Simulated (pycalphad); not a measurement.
Computed with pycalphad from the COST 507 light-alloy database (1999), at 1 atm. These are 1990s assessments: newer ones move some temperatures and phases. Phase fractions are per mole of atoms.

### Question
Give the equilibrium state of Al-0.24Sn-0.15Zn (at.%) at 367 °C.

### Answer
```
T = 640.00 K, P = 101325 Pa, N = 1 mol of atoms
G = -21988 J/mol, H = 9142 J/mol, S = 48.64 J/(mol K)  (SER reference)
chemical potentials (J/mol): Al -21899, Sn -39261, Zn -52916
phase             fraction      x(Al)      x(Sn)      x(Zn)
FCC_A1              0.9977     0.9982   0.000353     0.0015
LIQUID              0.0023     0.0863     0.9092     0.0045
```

### Question
Give the equilibrium state of Al-0.24Sn-0.15Zn (at.%) at 167 °C.

### Answer
```
T = 440.00 K, P = 101325 Pa, N = 1 mol of atoms
G = -13242 J/mol, H = 3619 J/mol, S = 38.32 J/(mol K)  (SER reference)
chemical potentials (J/mol): Al -13192, Sn -23351, Zn -30158
phase             fraction      x(Al)      x(Sn)      x(Zn)
FCC_A1              0.9976     0.9985   7.09e-06     0.0015
BCT_A5              0.0024     0.0043     0.9955   0.000236
```

FCC_A1 is fcc; BCT_A5 is bct (Sn).
